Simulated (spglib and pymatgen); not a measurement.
Space group I4/mmm (No. 139); a = b = 8.789 Å, c = 5.112 Å, α = β = γ = 90.00°

```json
[
 {"atom": "Eu", "site": "2a", "symmetry": "4/mmm", "x": "0.0000", "y": "0.0000", "z": "0.0000"},
 {"atom": "Al", "site": "8i", "symmetry": "m2m.", "x": "0.0000", "y": "0.3486", "z": "0.0000"},
 {"atom": "Al", "site": "8j", "symmetry": "m2m.", "x": "0.0000", "y": "0.2217", "z": "0.5000"},
 {"atom": "Cu", "site": "8f", "symmetry": "..2/m", "x": "0.2500", "y": "0.2500", "z": "0.2500"}
]
```

Problem. Describe the stacking of atomic layers parallel to (100) and the surface mesh of an ideal cut.

Solution. Surface mesh 5.112 Å × 8.789 Å, angle 90.0°, area 44.93 Å². The stacking repeats (up to a lateral shift) every 4.394 Å. Layers (atoms within 0.1 Å grouped), per mesh:

```csv
layer,height (Å),atoms,gap to next (Å)
1,0.00,Al4 Eu,1.33
2,1.33,Al,0.62
3,1.95,Al,0.25
4,2.20,Cu4,0.25
5,2.45,Al,0.62
6,3.06,Al,1.33
```

Coordinates from mp-1104923 of the Materials Project (computed, not measured). Analysis: spglib and pymatgen, 0.01 Å.
